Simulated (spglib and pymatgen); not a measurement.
Space group Fm-3m (No. 225); a = 10.665 Å, b = 10.665 Å, c = 10.665 Å, α = 90.00°, β = 90.00°, γ = 90.00°

| atom | site | symmetry | x | y | z |
|---|---|---|---|---|---|
| Cs | 8c | -43m | 0.2500 | 0.2500 | 0.2500 |
| Na | 4b | m-3m | 0.5000 | 0.5000 | 0.5000 |
| Sc | 4a | m-3m | 0.0000 | 0.0000 | 0.0000 |
| Cl | 24e | 4m.m | 0.0000 | 0.0000 | 0.2353 |

Task: Do the factor-group analysis of the Γ-point phonons.

Result: Point group m-3m, 10 atoms in the primitive cell, 30 modes. Γ = A1g + Eg + T1g + 2T2g + 5T1u + T2u. Acoustic: T1u. IR active: 4T1u. Raman active: A1g + Eg + 2T2g. Silent: T1g + T2u. (Labels as in phonopy's character tables, standard setting.)

The structure is the DFT-relaxed one (GGA, GGA+U or r2SCAN) of Materials Project entry mp-1111433. Analysis: spglib and pymatgen, 0.01 Å.
